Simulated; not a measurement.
# Stack of 1T-SnSTe under 2H-ZrBr2, unshifted in a perpendicular field, part 3 of 4

Wanted: the out-of-plane response of the stack of 1T-SnSTe under 2H-ZrBr2, unshifted. A positive field points along +c.

Plane-wave DFT, r2SCAN-D4, built-in PAW (the session's first sound run).

So far. Step 7 (Single point, field -0.2 V/Å): The dipole is -0.130 e·Å, -0.168 e·Å from its value without field. Step 8 (Atoms held, field 0.35 V/Å): The dipole is 0.333 e·Å, 0.295 e·Å from its value without field.

## (9) Response, atoms held

This step: plane-wave DFT, r2SCAN-D4, built-in PAW; response to a field along the normal, atoms held.

The dipoles give the slope, and the difference of two potentials shows where the field is screened.

This step gave:

| Quantity | Value |
| --- | --- |
| equivalent conductor thickness p/(ε₀AE) | 12.69 Å |
| distance between the outer atoms | 10.62 Å |

Table of dipole of the cell by applied field:

```csv
applied field (V/Å),dipole of the cell (e·Å)
-0.200,-0.130
-0.100,-0.0458
0.000,0.0382
0.100,0.122
0.200,0.206
0.350,0.333
```

Local field over the applied field, running mean. From the potentials at -0.1 and 0.1 V/Å; running mean over 2.5 Å. Local field over applied field against z:

```csv
z (Å),local field over applied field
4.5,0.998
5.0,0.994
5.5,0.982
6.0,0.950
6.5,0.876
7.0,0.745
7.5,0.576
8.0,0.395
8.5,0.224
9.0,0.0936
9.5,0.0281
10.0,0.00839
10.5,0.00534
11.0,0.00813
11.5,0.0117
12.0,0.00814
12.5,0.00120
13.0,-0.00194
13.5,-7.3e-4
14.0,0.00168
14.5,0.00368
15.0,0.00276
15.5,0.00102
16.0,0.00157
16.5,0.00346
17.0,0.0249
17.5,0.0525
18.0,0.0701
18.5,0.0923
19.0,0.134
19.5,0.202
20.0,0.321
20.5,0.485
21.0,0.654
21.5,0.807
22.0,0.916
22.5,0.970
23.0,0.990
23.5,0.997
24.0,0.999
24.5,1.000
```

Electrons, planar mean, per unit field. Table of induced electron density by z:

```csv
z (Å),induced electron density (e/Å³ per V/Å)
4.5,7.3e-6
5.0,2.4e-5
5.5,7.8e-5
6.0,2.4e-4
6.5,6.7e-4
7.0,0.00162
7.5,0.00300
8.0,0.00322
8.5,0.00138
9.0,7.8e-4
9.5,3.9e-4
10.0,-2.9e-4
10.5,-3.9e-4
11.0,-9.1e-5
11.5,3.8e-4
12.0,4.5e-5
12.5,7.5e-5
13.0,-5.5e-5
13.5,-5.7e-5
14.0,-3.3e-5
14.5,-2.3e-5
15.0,-1.5e-6
15.5,7.1e-5
16.0,1.2e-4
16.5,-1.2e-4
17.0,-1.7e-4
17.5,-1.2e-4
18.0,-0.00150
18.5,7.0e-4
19.0,2.3e-4
19.5,-9.1e-4
20.0,-0.00149
20.5,-0.00343
21.0,-0.00260
21.5,-0.00114
22.0,-4.0e-4
22.5,-1.3e-4
23.0,-4.0e-5
23.5,-1.3e-5
24.0,-4.3e-6
24.5,-1.5e-6
```

By hand: between -0.1 and 0.1 V/Å the dipole changes by 0.1680 e·Å, a slope of 0.8400 e·Å²/V. A perfect conductor of thickness t has p = ε₀AEt, so t = 180.95 × 0.8400 / 11.982 = 12.69 Å (e/ε₀ = 180.95 V·Å, A in Å²).

The induced dipole is that of a conductor 12.69 Å thick.

## (10) Same geometry, cutoff 420 eV, functional LDA

This step: plane-wave DFT, LDA, built-in PAW.

The geometry is kept and the functional is LDA; other changes against the main runs: SCF threshold 1.0e-10 → 1.0e-09 eV, cutoff 500 → 420, k-mesh 12×12×1 → 6×6×1 and no dispersion term, which doesn't act on the electrons.

input.yaml reads:

```yaml
crystal:
  lattice:
    - [3.7196602143, 0.0, 0.0]
    - [-1.8598301071, 3.221320239, 0.0]
    - [0.0, 0.0, 28.6184816608]
  atoms:
    - { symbol: Te, position: [0.6666666667, 0.3333333333, 0.3144820926] }
    - { symbol: Sn, position: [0.0, 0.0, 0.3814728175] }
    - { symbol: S, position: [0.3333333333, 0.6666666667, 0.432308535] }
    - { symbol: Br, position: [0.3333333333, 0.6666666667, 0.5627229094] }
    - { symbol: Zr, position: [0.0, 0.0, 0.6238968184] }
    - { symbol: Br, position: [0.3333333333, 0.6666666667, 0.6855179074] }
kpoints:
  mp_grid: { grid: [6, 6, 1] }
hamiltonian:
  xc: lda
scf:
  occupations: { method: fermi_dirac, width: 0.02585 }
  convergence: { dr2_threshold: 1.0e-09 }
efield:
  axis: 3
  dipole_correction: true
  ramp_position: 0.9616
  ramp_width: 0.0706
  amplitude: 0.1
output:
  write_potential: true
  write_density: true
  volumetric_format: npy
```

On the command line:

```sh
> dft run input.yaml --threads 4 --pin off --max-ram 12288MiB --backend cpu --events-out ev --progress --plain --runs-dir out
```

Numbers of over 12 decimals in the logs are rounded to 6 here.

The log of the run:

```text
[...]
Crystal: 6 atoms, lattice volume = 342.913 Å³
Basis set: ecut = 420 eV, 6743 PW (Γ)
Bands: 38, of which v1, the nominal top of the filled ones, is band 31 counted from 1 (30 counted from 0)
Symmetry: 6 space group operations
[...]
k-points: 7 of 36 (time reversal used)
[...]
SCF iter   1: F=—  HF=-23046.236217 eV  |F-HF|=—  |Δ(HF+E_count)|=         —  Δρ=1.72e-2  dr2=2.12e0  ethr=3.10e-3  p=0.086 e·Å  D=4.53e-2 V/Å  ΔV_dip=-1.30 eV  dr2_dipole=7.69e-3  V_vac-E_F(+/−)=6.18/4.88 eV  ⟨swp⟩=10.0  Hψ=1305  notcnv=0
[...]
SCF iter  14: F=-23045.632844 eV  HF=-23045.632844 eV  |F-HF|=4.55e-10  |Δ(HF+E_count)|=   2.51e-9  Δρ=4.01e-7  dr2=7.85e-10  ethr=1.61e-12  p=0.123 e·Å  D=6.48e-2 V/Å  ΔV_dip=-1.85 eV  dr2_dipole=6.06e-11  V_vac-E_F(+/−)=4.69/3.95 eV  ⟨swp⟩=11.6  Hψ=994  notcnv=0
SCF 1 converged in 14 iterations: F = -23045.632844 eV  dr2 = 7.85e-10
[...]
SCF converged after 14 iterations
Free energy (F): -23045.632844 eV
[...]
Internal energy: -23045.622598 eV  (E = F + TS)
E sigma→0 (E₀):  -23045.627721 eV
Entropy (-TS):   -0.010245 eV (-1.708 meV/atom)
Fermi energy:    1.589334 eV
Dipole field:    D = 0.064761 V/Å  (p = 0.122726 e·Å, saw-weighted, corrected)
Work function:   not extracted (applied field tilts the vacuum); planar V_es + V_field profile in the machine report
[...]
--- Band table (eV; the first three rows and the last of 7) ---
  k-point 0: bands = [... 27 lower, -0.4563, 1.5110, 1.9565, 1.9565, 2.0633, 2.7591, 2.7591, 3.0771, ... 3 higher]
  k-point 1: bands = [... 27 lower, -0.8503, -0.0201, 1.2764, 1.5519, 2.6914, 2.8099, 2.9094, 3.0080, ... 3 higher]
  k-point 2: bands = [... 27 lower, -1.4981, -0.4951, 0.8279, 0.9622, 1.6316, 3.2991, 3.3739, 3.4711, ... 3 higher]
  k-point 6: bands = [... 27 lower, -2.6477, -0.8266, -0.2638, 1.5783, 1.7704, 2.9970, 3.8274, 4.1336, ... 3 higher]
```

Elapsed: 3.9 s, on 4 threads of Arm Neoverse V1, shared host; peak memory 0.69 GiB.

This step gave:

| Item | Value |
| --- | --- |
| energy at zero smearing | -23045.6277 eV |
| dipole along the normal | 0.1227 e·Å |

The dipole is 0.123 e·Å.

## (11) Same geometry, cutoff 420 eV, functional LDA (run 2)

The same run in the opposite field.

Changes to input.yaml since step 10:

```diff
@@ -24,3 +24,3 @@
   ramp_width: 0.0706
-  amplitude: 0.1
+  amplitude: -0.1
 output:
```

The log of the run:

```text
[...]
Crystal: 6 atoms, lattice volume = 342.913 Å³
Basis set: ecut = 420 eV, 6743 PW (Γ)
Bands: 38, of which v1, the nominal top of the filled ones, is band 31 counted from 1 (30 counted from 0)
Symmetry: 6 space group operations
[...]
k-points: 7 of 36 (time reversal used)
[...]
k-point 0: bands = [... 27 lower, -0.4323, 1.5162, 1.9850, 1.9850, 2.1003, 2.7698, 2.7698, 3.0870, ... 3 higher]
  k-point 1: bands = [... 27 lower, -0.8263, 0.0115, 1.2858, 1.5805, 2.7141, 2.8190, 2.9214, 3.0150, ... 3 higher]
  k-point 2: bands = [... 27 lower, -1.4740, -0.4573, 0.8391, 0.9909, 1.6623, 3.2953, 3.3829, 3.4858, ... 3 higher]
  k-point 6: bands = [... 27 lower, -2.6492, -0.7971, -0.2241, 1.5930, 1.8047, 3.0088, 3.8287, 4.1421, ... 3 higher]
[key lines of the parts left out:]
SCF converged after 15 iterations
Free energy (F): -23045.625151 eV
Fermi energy:    1.615498 eV
Dipole field:    D = -0.024171 V/Å  (p = -0.045806 e·Å, saw-weighted, corrected)
```

Run time: 3.9 s. Hardware: 4 threads; peak memory 0.69 GiB.

The dipole is -0.0458 e·Å.

## (12) Response at this level

This step: plane-wave DFT, LDA, built-in PAW; response to a field along the normal, atoms held.

The two signs of the field give the slope at this level.

Numbers from this step:

| Item | Value |
| --- | --- |
| equivalent conductor thickness p/(ε₀AE) | 12.73 Å |

The induced dipole is that of a conductor 12.73 Å thick.

## (13) Same geometry, cutoff 420 eV, functional PBE

This step: plane-wave DFT, PBE, built-in PAW.

The geometry is kept and the functional is PBE; other changes against the main runs: SCF threshold 1.0e-10 → 1.0e-09 eV, cutoff 500 → 420, k-mesh 12×12×1 → 6×6×1 and no dispersion term, which doesn't act on the electrons.

Changes to input.yaml since step 11:

```diff
@@ -15,3 +15,3 @@
 hamiltonian:
-  xc: lda
+  xc: pbe
 scf:
@@ -24,3 +24,3 @@
   ramp_width: 0.0706
-  amplitude: -0.1
+  amplitude: 0.1
 output:
```

The log of the run:

```text
[...]
Crystal: 6 atoms, lattice volume = 342.913 Å³
Basis set: ecut = 420 eV, 6743 PW (Γ)
Bands: 38, of which v1, the nominal top of the filled ones, is band 31 counted from 1 (30 counted from 0)
Symmetry: 6 space group operations
[...]
k-points: 7 of 36 (time reversal used)
[...]
k-point 0: bands = [... 27 lower, -0.2886, 1.8128, 2.2349, 2.2349, 2.4375, 3.0670, 3.0670, 3.4319, ... 3 higher]
  k-point 1: bands = [... 27 lower, -0.6697, 0.2599, 1.5714, 1.8185, 3.0158, 3.1223, 3.2205, 3.3856, ... 3 higher]
  k-point 2: bands = [... 27 lower, -1.3016, -0.2735, 1.1283, 1.2161, 1.9638, 3.6113, 3.7542, 3.7848, ... 3 higher]
  k-point 6: bands = [... 27 lower, -2.3763, -0.6056, -0.0381, 1.8698, 2.0968, 3.2913, 4.1841, 4.4533, ... 3 higher]
[key lines of the parts left out:]
SCF converged after 14 iterations
Free energy (F): -23660.593516 eV
Fermi energy:    1.883379 eV
Dipole field:    D = 0.062393 V/Å  (p = 0.118238 e·Å, saw-weighted, corrected)
```

Run time: 3.9 s. Hardware: 4 threads; peak memory 0.7 GiB; 14 s of CPU time.

The dipole is 0.118 e·Å.

## (14) Same geometry, cutoff 420 eV, functional PBE (run 2)

The same run in the opposite field.

Changes to input.yaml since step 13:

```diff
@@ -24,3 +24,3 @@
   ramp_width: 0.0706
-  amplitude: 0.1
+  amplitude: -0.1
 output:
```

The log of the run:

```text
[...]
Crystal: 6 atoms, lattice volume = 342.913 Å³
Basis set: ecut = 420 eV, 6743 PW (Γ)
Bands: 38, of which v1, the nominal top of the filled ones, is band 31 counted from 1 (30 counted from 0)
Symmetry: 6 space group operations
[...]
k-points: 7 of 36 (time reversal used)
[...]
k-point 0: bands = [... 27 lower, -0.2603, 1.8145, 2.2644, 2.2644, 2.4795, 3.0747, 3.0747, 3.4392, ... 3 higher]
  k-point 1: bands = [... 27 lower, -0.6415, 0.2928, 1.5775, 1.8483, 3.0374, 3.1343, 3.2293, 3.3889, ... 3 higher]
  k-point 2: bands = [... 27 lower, -1.2734, -0.2328, 1.1363, 1.2462, 1.9976, 3.6076, 3.7575, 3.7964, ... 3 higher]
  k-point 6: bands = [... 27 lower, -2.3808, -0.5736, 0.0043, 1.8811, 2.1339, 3.3002, 4.1832, 4.4590, ... 3 higher]
[key lines of the parts left out:]
SCF converged after 14 iterations
Free energy (F): -23660.586691 eV
Fermi energy:    1.905845 eV
Dipole field:    D = -0.026360 V/Å  (p = -0.049954 e·Å, saw-weighted, corrected)
```

The job ended after 3.9 s (4 threads; peak memory 0.7 GiB).

The dipole is -0.0500 e·Å.

## (15) Response at this level

This step: plane-wave DFT, PBE, built-in PAW; response to a field along the normal, atoms held.

The induced dipole is that of a conductor 12.70 Å thick.

## (16) Same geometry, cutoff 500 eV, functional r2SCAN

This step: plane-wave DFT, r2SCAN, built-in PAW.

The geometry is kept and the functional is r2SCAN; other changes against the main runs: SCF threshold 1.0e-10 → 1.0e-09 eV, k-mesh 12×12×1 → 6×6×1 and no dispersion term, which doesn't act on the electrons.

Changes to input.yaml since step 14:

```diff
@@ -15,3 +15,3 @@
 hamiltonian:
-  xc: pbe
+  xc: r2scan
 scf:
@@ -24,3 +24,3 @@
   ramp_width: 0.0706
-  amplitude: -0.1
+  amplitude: 0.1
 output:
```

The log of the run:

```text
[...]
Crystal: 6 atoms, lattice volume = 342.913 Å³
Basis set: ecut = 500 eV, 8697 PW (Γ), exchange–correlation on 120×120×864 points (64 copies of the dense FFT grid, shifted against one another)
Bands: 38, of which v1, the nominal top of the filled ones, is band 31 counted from 1 (30 counted from 0)
Symmetry: 6 space group operations
[...]
k-point 0: bands = [... 27 lower, -0.5947, 1.7118, 2.0840, 2.0840, 2.5954, 3.0498, 3.0498, 3.5455, ... 3 higher]
  k-point 1: bands = [... 27 lower, -0.9845, 0.0889, 1.4356, 1.6505, 3.0653, 3.1797, 3.2157, 3.5320, ... 3 higher]
  k-point 2: bands = [... 27 lower, -1.6345, -0.5379, 0.9766, 1.0196, 1.9967, 3.6155, 3.8076, 3.9182, ... 3 higher]
  k-point 6: bands = [... 27 lower, -2.7536, -0.8612, -0.2974, 1.7218, 2.1208, 3.2342, 4.2928, 4.5467, ... 3 higher]
[key lines of the parts left out:]
SCF converged after 15 iterations
Free energy (F): -23724.879494 eV
Fermi energy:    1.743144 eV
Dipole field:    D = 0.063714 V/Å  (p = 0.120741 e·Å, saw-weighted, corrected)
```

It took 11 s on 4 threads; peak memory 1.4 GiB; 41 s of CPU time.

The dipole is 0.121 e·Å.

## (17) Same geometry, cutoff 500 eV, functional r2SCAN (run 2)

The same run in the opposite field.

Changes to input.yaml since step 16:

```diff
@@ -24,3 +24,3 @@
   ramp_width: 0.0706
-  amplitude: 0.1
+  amplitude: -0.1
 output:
```

The log of the run:

```text
[...]
Crystal: 6 atoms, lattice volume = 342.913 Å³
Basis set: ecut = 500 eV, 8697 PW (Γ), exchange–correlation on 120×120×864 points (64 copies of the dense FFT grid, shifted against one another)
Bands: 38, of which v1, the nominal top of the filled ones, is band 31 counted from 1 (30 counted from 0)
Symmetry: 6 space group operations
[...]
k-point 0: bands = [... 27 lower, -0.5566, 1.7064, 2.1174, 2.1174, 2.6465, 3.0499, 3.0499, 3.5473, ... 3 higher]
  k-point 1: bands = [... 27 lower, -0.9468, 0.1255, 1.4342, 1.6843, 3.0669, 3.2156, 3.2168, 3.5299, ... 3 higher]
  k-point 2: bands = [... 27 lower, -1.5972, -0.4905, 0.9767, 1.0539, 2.0376, 3.6089, 3.8113, 3.9140, ... 3 higher]
  k-point 6: bands = [... 27 lower, -2.7598, -0.8233, -0.2483, 1.7246, 2.1647, 3.2358, 4.2869, 4.5457, ... 3 higher]
[key lines of the parts left out:]
SCF converged after 10 iterations
Free energy (F): -23724.871977 eV
Fermi energy:    1.754021 eV
Dipole field:    D = -0.024127 V/Å  (p = -0.045722 e·Å, saw-weighted, corrected)
```

It took 8.6 s on 4 threads; peak memory 1.4 GiB; 33 s of CPU time.

The dipole is -0.0457 e·Å.

## (18) Response at this level

This step: plane-wave DFT, r2SCAN, built-in PAW; response to a field along the normal, atoms held.

The induced dipole is that of a conductor 12.57 Å thick.

## (19) Same geometry, cutoff 420 eV, functional HSE06

This step: plane-wave DFT, HSE06, built-in PAW.

The geometry is kept and the functional is HSE06; other changes against the main runs: SCF threshold 1.0e-10 → 1.0e-09 eV, cutoff 500 → 420, k-mesh 12×12×1 → 6×6×1 and no dispersion term, which doesn't act on the electrons.

Changes to input.yaml since step 17:

```diff
@@ -15,3 +15,3 @@
 hamiltonian:
-  xc: r2scan
+  xc: hse06
 scf:
@@ -24,3 +24,3 @@
   ramp_width: 0.0706
-  amplitude: -0.1
+  amplitude: 0.1
 output:
```

The log of the run:

```text
[...]
Crystal: 6 atoms, lattice volume = 342.913 Å³
Basis set: ecut = 420 eV, 6743 PW (Γ)
Bands: 38, of which v1, the nominal top of the filled ones, is band 31 counted from 1 (30 counted from 0)
Symmetry: 6 space group operations
[...]
k-points: 7 of 36 (time reversal used)
[...]
k-point 0: bands = [... 27 lower, -0.9308, 1.5336, 2.0128, 2.0128, 2.7061, 3.2628, 3.2628]
  k-point 1: bands = [... 27 lower, -1.3407, -0.1574, 1.2308, 1.5284, 3.2393, 3.3650, 3.4450]
  k-point 2: bands = [... 27 lower, -2.0281, -0.8492, 0.7212, 0.8305, 2.1005, 3.8292, 4.0977]
  k-point 6: bands = [... 27 lower, -3.2529, -1.2416, -0.5458, 1.6136, 2.2686, 3.3621, 4.6566]
  guard bands above this table: 4 of the run's 38 bands. The solve was not asked for them (output.publish_guard_bands: true or output.eigenvalues: true publishes all)
[key lines of the parts left out:]
Free energy (F): -23675.854504 eV
Fermi energy:    1.623037 eV
Dipole field:    D = 0.063982 V/Å  (p = 0.121249 e·Å, saw-weighted, corrected)
```

The job ended after 62 s (4 threads; peak memory 6.1 GiB; 3.9 min of CPU time).

The dipole is 0.121 e·Å.

## (20) Same geometry, cutoff 420 eV, functional HSE06 (run 2)

The same run in the opposite field.

Changes to input.yaml since step 19:

```diff
@@ -24,3 +24,3 @@
   ramp_width: 0.0706
-  amplitude: 0.1
+  amplitude: -0.1
 output:
```

The log of the run:

```text
[...]
Crystal: 6 atoms, lattice volume = 342.913 Å³
Basis set: ecut = 420 eV, 6743 PW (Γ)
Bands: 38, of which v1, the nominal top of the filled ones, is band 31 counted from 1 (30 counted from 0)
Symmetry: 6 space group operations
[...]
k-points: 7 of 36 (time reversal used)
[...]
--- Band table (eV; the first three rows and the last of 7) ---
  k-point 0: bands = [... 27 lower, -0.8942, 1.5303, 2.0489, 2.0489, 2.7569, 3.2679, 3.2679]
  k-point 1: bands = [... 27 lower, -1.3043, -0.1203, 1.2329, 1.5640, 3.2424, 3.4003, 3.4509]
  k-point 2: bands = [... 27 lower, -1.9923, -0.8041, 0.7245, 0.8649, 2.1394, 3.8237, 4.1056]
  k-point 6: bands = [... 27 lower, -3.2584, -1.2058, -0.4996, 1.6132, 2.3107, 3.3684, 4.6520]
[...]
[key lines of the parts left out:]
Free energy (F): -23675.846918 eV
Fermi energy:    1.634364 eV
Dipole field:    D = -0.024046 V/Å  (p = -0.045568 e·Å, saw-weighted, corrected)
```

The job ended after 64 s (4 threads; peak memory 6.1 GiB).

The dipole is -0.0456 e·Å.

## (21) Side by side

Times are for 4 threads of Arm Neoverse V1, shared host. The runs compared:

```csv
no.,functional,field,dipole along the normal (e·Å),time,memory (GiB)
1,lda,0.1 V/Å,0.1227,3.9 s,0.69
2,lda,-0.1 V/Å,-0.04581,3.9 s,0.69
3,pbe,0.1 V/Å,0.1182,3.9 s,0.70
4,pbe,-0.1 V/Å,-0.04995,3.9 s,0.70
5,r2scan,0.1 V/Å,0.1207,11 s,1.4
6,r2scan,-0.1 V/Å,-0.04572,8.6 s,1.4
7,hse06,0.1 V/Å,0.1212,62 s,6.1
8,hse06,-0.1 V/Å,-0.04557,64 s,6.1
```

## (22) Response at this level

This step: plane-wave DFT, HSE06, built-in PAW; response to a field along the normal, atoms held.

The induced dipole is that of a conductor 12.60 Å thick.

(Continued in part 4 of 4.)

[Logs are printed without paths, hosts, clocks, repeated set-up lines and the standing remarks that a program may print on its own settings, such as how far it seeks lower states.]

[Hosts, paths, dates, database ids (printed as entryN), source tags and the programs' standing remarks are cut or masked in the printed files.]

[Maps of the electrostatic potential energy from the program leave out the sawtooth potential of an applied field or a dipole correction, so their vacuum need not be flat; planar profiles and work functions include it.]
